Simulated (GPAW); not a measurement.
# Ta2NCl2 MXene monolayer: simulated STM images, part 2 of 2

Aim: Tersoff-Hamann images of Ta2NCl2 MXene monolayer at several biases.

GPAW 26.7.0; GPAW, PAW setups; layer in a repeated cell with vacuum, relaxation of atoms and in-plane cell (the session's first sound run).

So far. Step 2 (Relaxing the atoms): The relaxation lowered the energy of the cell by 0.0841 eV (energies extrapolated to zero smearing; the optimiser's log prints free energies). The largest force left on a free atom is 0.0085 eV/Å.

## 3. Plane waves, PBE (continued)

Level of this step: GPAW, PAW setups; slab in vacuum (GPAW).

Tip height over the top atom over a1 and a2. Sample bias 2 V, constant current at the mean current 4.0 Å over the top atom.

Values in Å, 16 rows by 16 columns:
```
3.994 3.993 3.992 3.992 3.995 4.001 4.006 4.008 4.008 4.006 4.001 3.995 3.992 3.992 3.993 3.994
3.992 3.992 3.994 3.996 4.001 4.007 4.011 4.011 4.011 4.007 4.001 3.996 3.994 3.992 3.992 3.993
3.991 3.992 3.996 4.002 4.008 4.012 4.013 4.013 4.012 4.008 4.002 3.996 3.992 3.991 3.992 3.992
3.993 3.995 4.001 4.008 4.013 4.015 4.016 4.015 4.013 4.008 4.001 3.995 3.993 3.993 3.994 3.993
3.997 4.001 4.007 4.012 4.015 4.017 4.017 4.015 4.012 4.007 4.001 3.997 3.996 3.994 3.994 3.996
4.002 4.006 4.011 4.013 4.016 4.017 4.016 4.013 4.011 4.006 4.002 3.999 3.995 3.993 3.995 3.999
4.004 4.008 4.011 4.013 4.015 4.015 4.013 4.011 4.008 4.004 4.001 3.997 3.993 3.993 3.997 4.001
4.005 4.008 4.011 4.012 4.013 4.012 4.011 4.008 4.005 4.001 3.998 3.996 3.996 3.996 3.998 4.001
4.004 4.006 4.007 4.008 4.008 4.007 4.006 4.004 4.001 3.998 3.997 3.998 3.998 3.997 3.998 4.001
4.002 4.001 4.001 4.002 4.001 4.001 4.002 4.001 3.998 3.997 3.998 3.998 3.998 3.997 3.998 4.001
3.997 3.995 3.996 3.996 3.995 3.997 3.999 3.997 3.996 3.998 3.998 3.998 3.998 3.996 3.997 3.999
3.993 3.992 3.994 3.992 3.993 3.996 3.995 3.993 3.996 3.998 3.998 3.998 3.996 3.993 3.995 3.996
3.991 3.992 3.992 3.992 3.993 3.994 3.993 3.993 3.996 3.997 3.997 3.996 3.993 3.993 3.994 3.993
3.992 3.993 3.992 3.992 3.994 3.994 3.995 3.997 3.998 3.998 3.998 3.997 3.995 3.994 3.994 3.992
3.994 3.994 3.993 3.992 3.993 3.996 3.999 4.001 4.001 4.001 4.001 3.999 3.996 3.993 3.992 3.993
3.996 3.994 3.992 3.991 3.993 3.997 4.002 4.004 4.005 4.004 4.002 3.997 3.993 3.991 3.992 3.994
```
Columns: a1 from 0 to 0.938; rows upwards: a2 from 0 to 0.938.

Local density of states summed over the bias window over a1 and a2. Sample bias 2 V, constant height 4.0 Å over the top atom.

Values in units of 1e-5 arbitrary, 16 rows by 16 columns:
```
2.4 2.4 2.4 2.4 2.5 2.5 2.5 2.5 2.5 2.5 2.5 2.5 2.4 2.4 2.4 2.4
2.4 2.4 2.4 2.5 2.5 2.5 2.5 2.5 2.5 2.5 2.5 2.5 2.4 2.4 2.4 2.4
2.4 2.4 2.5 2.5 2.5 2.5 2.5 2.5 2.5 2.5 2.5 2.5 2.4 2.4 2.4 2.4
2.4 2.5 2.5 2.5 2.5 2.5 2.5 2.5 2.5 2.5 2.5 2.5 2.4 2.4 2.4 2.4
2.5 2.5 2.5 2.5 2.5 2.5 2.5 2.5 2.5 2.5 2.5 2.5 2.5 2.4 2.4 2.5
2.5 2.5 2.5 2.5 2.5 2.5 2.5 2.5 2.5 2.5 2.5 2.5 2.5 2.4 2.5 2.5
2.5 2.5 2.5 2.5 2.5 2.5 2.5 2.5 2.5 2.5 2.5 2.5 2.4 2.4 2.5 2.5
2.5 2.5 2.5 2.5 2.5 2.5 2.5 2.5 2.5 2.5 2.5 2.5 2.5 2.5 2.5 2.5
2.5 2.5 2.5 2.5 2.5 2.5 2.5 2.5 2.5 2.5 2.5 2.5 2.5 2.5 2.5 2.5
2.5 2.5 2.5 2.5 2.5 2.5 2.5 2.5 2.5 2.5 2.5 2.5 2.5 2.5 2.5 2.5
2.5 2.5 2.5 2.5 2.5 2.5 2.5 2.5 2.5 2.5 2.5 2.5 2.5 2.5 2.5 2.5
2.4 2.4 2.4 2.4 2.4 2.5 2.5 2.4 2.5 2.5 2.5 2.5 2.5 2.4 2.5 2.5
2.4 2.4 2.4 2.4 2.4 2.4 2.4 2.4 2.5 2.5 2.5 2.5 2.4 2.4 2.4 2.4
2.4 2.4 2.4 2.4 2.4 2.4 2.5 2.5 2.5 2.5 2.5 2.5 2.5 2.4 2.4 2.4
2.4 2.4 2.4 2.4 2.4 2.5 2.5 2.5 2.5 2.5 2.5 2.5 2.5 2.4 2.4 2.4
2.5 2.4 2.4 2.4 2.4 2.5 2.5 2.5 2.5 2.5 2.5 2.5 2.4 2.4 2.4 2.4
```
Columns: a1 from 0 to 0.938; rows upwards: a2 from 0 to 0.938.

The potential is flat to 5.8e-4 eV/Å where it is read, so the vacuum is wide enough.

## 4. A changed run

One more run, with changed settings.

run.py reads:

```python
import json
import numpy as np
from ase import Atoms
from gpaw import GPAW, PW

slab = Atoms(
    ['Cl', 'Ta', 'N', 'Ta', 'Cl'],
    positions=[
        [-0.00000, 1.76307, 7.00000],
        [1.52686, 0.88153, 8.85507],
        [0.00000, 0.00000, 10.22296],
        [-0.00000, 1.76307, 11.59084],
        [1.52686, 0.88153, 13.44591]],
    cell=[[3.05372, -0.0, 0.0], [-1.52686, 2.6446, 0.0], [0.0, 0.0, 20.4459]],
    pbc=[True, True, False])

slab.calc = GPAW(mode=PW(500), xc='PBE', kpts={'size': (12, 12, 1), 'gamma': True},
                 occupations={'name': 'fermi-dirac', 'width': 0.05}, nbands='160%',
                 convergence={'density': 1e-05}, maxiter=3,
                 poissonsolver={'dipolelayer': 'xy'},
                 symmetry={'tolerance': 1e-3}, txt='slab.txt')
result = {}
energy = slab.get_potential_energy()
fermi = slab.calc.get_fermi_level()
v = slab.calc.get_electrostatic_potential().mean((0, 1)) - fermi
n = slab.calc.get_pseudo_density().mean((0, 1))
L = slab.cell[2, 2]
z = np.arange(len(v)) * L / len(v)
low, high = slab.positions[:, 2].min(), slab.positions[:, 2].max()
below, above = np.interp([low - 4.8, high + 4.8], z, v)
slopes = [np.interp(x, z, np.gradient(v, z)) for x in (low - 4.8, high + 4.8)]
eps = np.array([[slab.calc.get_eigenvalues(k, s) for k in range(len(slab.calc.get_ibz_k_points()))]
                for s in range(slab.calc.get_number_of_spins())]) - fermi
top, bottom = eps[eps < 0].max(), eps[eps > 0].min()
dipole = slab.get_dipole_moment()[2]
print(f'energy {energy:.4f} eV, Fermi level {fermi:.4f} eV, dipole {dipole:.5f} e A')
print(f'potential 4.8 A off the faces, from the Fermi level: lower {below:.4f} eV, upper {above:.4f} eV')
print(f'slope of the potential there: lower {slopes[0]:.5f}, upper {slopes[1]:.5f} eV/A')
print(f'nearest levels on the mesh: {top:.4f} and {bottom:.4f} eV')
print('magnetic moment', round(slab.get_magnetic_moment(), 3))
result.update(energy=energy, fermi=fermi, dipole=dipole, below=below, above=above, slopes=slopes, edges=[top, bottom],
              z=z.tolist(), v=v.tolist(), n=n.tolist(), positions=slab.positions.tolist(),
              forces=slab.get_forces(apply_constraint=False).tolist(), moments=slab.get_magnetic_moments().tolist())
json.dump(result, open('result.json', 'w'))
```

On the command line:

```bash
$ OMP_NUM_THREADS=1 OPENBLAS_NUM_THREADS=1 python run.py
```

What it wrote:

```text
gpaw.KohnShamConvergenceError
```

Elapsed: 16 s, on 1 thread of Arm Neoverse V1, shared host; peak memory 0.24 GiB.

No converged result was reached; the numbers in the log don't describe the system.

The fault put into the input: too few SCF iterations (maxiter = 3).

## 5. Summary of results

```yaml
work_function_both_faces: 3.62 eV
dipole_along_the_normal: 1.9e-4 e Å
corrugation_at_minus_1p5_v: 0.0650 Å
corrugation_at_2_v: 0.0257 Å
```

The corrugation at constant current is largest at -1.5 V, where the tip height varies by 0.065 Å over the cell. Negative sample bias images filled states, positive bias empty ones. The images are of Tersoff-Hamann type: an s-wave tip, no tip-sample forces, heights closer than in a microscope. The starting lattice was a guess from atomic radii; the relaxation moved it by -3 %. The cell holds an odd number of electrons, so without spin polarisation it must come out metallic and without a moment, whatever its true state. The layer's cell and atoms come from the relaxation; spin-orbit coupling and temperature are left out.

[Logs are printed without paths, hosts, clocks, repeated set-up lines and the standing remarks that a program may print on its own settings, such as how far it seeks lower states.]

[Hosts, paths, dates, database ids (printed as entryN), source tags and the programs' standing remarks are cut or masked in the printed files.]
